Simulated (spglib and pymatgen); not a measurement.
```cif
data_La8O20Si4
_chemical_formula_sum 'La8 Si4 O20'
_space_group_name_H-M_alt 'P21/c'
_space_group_IT_number 14
_space_group_name_Hall '-P 2ybc'
_cell_length_a 9.29981
_cell_length_b 7.57011
_cell_length_c 7.01231
_cell_angle_alpha 90.000
_cell_angle_beta 108.755
_cell_angle_gamma 90.000
loop_
_atom_site_label
_atom_site_type_symbol
_atom_site_symmetry_multiplicity
_atom_site_Wyckoff_symbol
_atom_site_fract_x
_atom_site_fract_y
_atom_site_fract_z
_atom_site_occupancy
La1 La 4 e 0.51100 0.37500 0.23320 1
La2 La 4 e 0.88930 0.34420 0.09380 1
Si1 Si 4 e 0.20090 0.42390 0.45820 1
O1 O 4 e 0.38770 0.62660 0.04730 1
O2 O 4 e 0.09150 0.25720 0.44730 1
O3 O 4 e 0.37960 0.13160 0.00560 1
O4 O 4 e 0.20820 0.92780 0.13330 1
O5 O 4 e 0.13420 0.53730 0.24890 1
```

Q: Which lines does a powder of this crystal give with neutron radiation (λ = 1.5401 Å)?

A: Simulated powder pattern, neutron, λ = 1.5401 Å (kinematic, ideal powder, no thermal factors, coherent scattering alone; the 30 strongest lines at most, above 1 %, up to 2θ = 90°):

| 2θ (°) | d (Å) | I/Imax (%) | hkl |
|---|---|---|---|
| 23.46 | 3.787 | 27 | (-2 1 1) |
| 27.09 | 3.288 | 39 | (021) |
| 27.37 | 3.255 | 17 | (-1 2 1) |
| 27.94 | 3.189 | 41 | (-2 0 2) |
| 30.42 | 2.935 | 34 | (300) |
| 30.46 | 2.931 | 52 | (121) |
| 39.80 | 2.262 | 22 | (122) |
| 41.04 | 2.197 | 33 | (-2 1 3) |
| 41.23 | 2.187 | 41 | (-4 0 2) |
| 44.48 | 2.035 | 78 | (321) |
| 45.66 | 1.985 | 100 | (-1 2 3) |
| 46.19 | 1.963 | 33 | (-2 2 3) |
| 47.43 | 1.915 | 27 | (302) |
| 49.19 | 1.850 | 29 | (140) |
| 50.56 | 1.803 | 26 | (-5 1 1) |
| 54.06 | 1.694 | 22 | (-4 2 3) |
| 55.03 | 1.667 | 18 | (-5 2 1) |
| 65.11 | 1.431 | 23 | (-4 4 2) |
| 66.17 | 1.411 | 25 | (204) |
| 67.31 | 1.390 | 22 | (-1 5 2) |
| 71.98 | 1.310 | 18 | (-5 4 2) |
| 74.83 | 1.267 | 17 | (252)+(-7 1 3) |
| 76.57 | 1.243 | 35 | (-7 2 1) |
| 77.75 | 1.227 | 17 | (442) |
| 79.32 | 1.207 | 23 | (602)+(-7 0 4) |
| 80.15 | 1.196 | 23 | (144) |
| 81.62 | 1.178 | 20 | (-6 3 4) |
| 85.10 | 1.139 | 19 | (-6 2 5) |
| 87.06 | 1.118 | 20 | (361) |
| 89.53 | 1.094 | 18 | (-8 0 4)+(551) |

The structure is the DFT-relaxed one (GGA, GGA+U or r2SCAN) of Materials Project entry mp-5152. By spglib and pymatgen, symprec 0.01 Å.
